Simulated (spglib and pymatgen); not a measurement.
```cif
data_Au4Sn16
_chemical_formula_sum 'Sn16 Au4'
_space_group_name_H-M_alt 'Ccce :1'
_space_group_IT_number 68
_space_group_name_Hall 'C 2 2 -1ac'
_cell_length_a 6.49378
_cell_length_b 11.96556
_cell_length_c 6.56704
_cell_angle_alpha 90.000
_cell_angle_beta 90.000
_cell_angle_gamma 90.000
loop_
_space_group_symop_operation_xyz
  'x, y, z'
  '-x, -y, z'
  'x, -y, -z'
  '-x, y, -z'
  '-x+1/2, -y, -z+1/2'
  'x+1/2, y, -z+1/2'
  '-x+1/2, y, z+1/2'
  'x+1/2, -y, z+1/2'
  'x+1/2, y+1/2, z'
  '-x+1/2, -y+1/2, z'
  'x+1/2, -y+1/2, -z'
  '-x+1/2, y+1/2, -z'
  '-x, -y+1/2, -z+1/2'
  'x, y+1/2, -z+1/2'
  '-x, y+1/2, z+1/2'
  'x, -y+1/2, z+1/2'
loop_
_atom_site_label
_atom_site_type_symbol
_atom_site_symmetry_multiplicity
_atom_site_Wyckoff_symbol
_atom_site_fract_x
_atom_site_fract_y
_atom_site_fract_z
_atom_site_occupancy
Sn1 Sn 16 i 0.33554 0.13100 0.16726 1
Au1 Au 4 a 0.00000 0.00000 0.00000 1
```

Q: List the strongest reflections for Cu Kα radiation (λ = 1.54184 Å).

A: Simulated powder pattern, Cu Kα, λ = 1.54184 Å (kinematic, ideal powder, no thermal factors, no anomalous dispersion; the 30 strongest lines at most, above 1 %, up to 2θ = 90°):

| 2θ (°) | I/Imax (%) | hkl |
|---|---|---|
| 14.81 | 36 | (020) |
| 20.62 | 34 | (111) |
| 29.60 | 96 | (131) |
| 29.87 | 21 | (040) |
| 31.07 | 23 | (022) |
| 31.35 | 22 | (220) |
| 31.43 | 64 | (112) |
| 34.26 | 100 | (221) |
| 38.11 | 27 | (132) |
| 39.01 | 26 | (202) |
| 40.81 | 45 | (042) |
| 41.03 | 41 | (240) |
| 41.94 | 16 | (222) |
| 42.55 | 30 | (151) |
| 44.32 | 49 | (113) |
| 44.73 | 47 | (311) |
| 45.48 | 8.1 | (060) |
| 49.15 | 23 | (152) |
| 55.89 | 23 | (261) |
| 58.50 | 11 | (114) |
| 60.78 | 17 | (421) |
| 62.05 | 14 | (080) |
| 64.77 | 11 | (044) |
| 64.94 | 38 | (333) |
| 65.41 | 12 | (440) |
| 71.52 | 15 | (173) |
| 71.82 | 14 | (371) |
| 73.10 | 18 | (353) |
| 77.14 | 7.9 | (461) |
| 80.50 | 7.9 | (225) |

The structure is the DFT-relaxed one (GGA, GGA+U or r2SCAN) of Materials Project entry mp-1393. By spglib and pymatgen, symprec 0.01 Å.
